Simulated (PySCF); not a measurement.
Gas-phase reaction: SiHF2 = SiF2 + H

Computed with PySCF (xtb for GFN2) and rigid-rotor harmonic-oscillator thermochemistry at 1 bar. † marks an energy on the PBE0/def2-TZVP geometry and frequencies; other levels use their own. MP2 freezes the core. 6-31G* has spherical d functions here. Open shells (unrestricted): SiHF2 (multiplicity 2), H (multiplicity 2); the rest are closed-shell singlets. GFN2 has no spin-polarisation term. SiHF2: computed as isolated molecules; such fragments, hydroxides, amides, oligomers or adducts are transient or little studied in the gas. MP2 isn't extrapolated to the basis-set limit; its ΔH°(298 K) is 162.8 kJ in def2-SVP and 175.5 kJ in def2-TZVPP. The harmonic model lacks anharmonicity and excited electronic states, which grow with temperature; levels with a mode under 35 cm⁻¹ are left out.

ΔH° and ΔS° at 298 K: GFN2-xTB 240 kJ, 96 J/K; HF/6-31G* 159 kJ, 100 J/K; MP2/def2-SVP† 163 kJ, 100 J/K; PBE/def2-TZVP† 172 kJ, 100 J/K.

Q: With the heat capacities included, give log10 K (1 bar) at 500, 800, 1000, 1400, 1800 K from GFN2-xTB, HF/6-31G*, MP2/def2-SVP†, PBE/def2-TZVP†.

A: 
| T (K) | GFN2-xTB | HF/6-31G* | MP2/def2-SVP† | PBE/def2-TZVP† |
|---|---|---|---|---|
| 500 | -20.0 | -11.3 | -11.7 | -12.7 |
| 800 | -10.5 | -5.0 | -5.2 | -5.8 |
| 1000 | -7.3 | -2.8 | -3.0 | -3.5 |
| 1400 | -3.7 | -0.3 | -0.5 | -0.9 |
| 1800 | -1.6 | 1.0 | 0.9 | 0.6 |
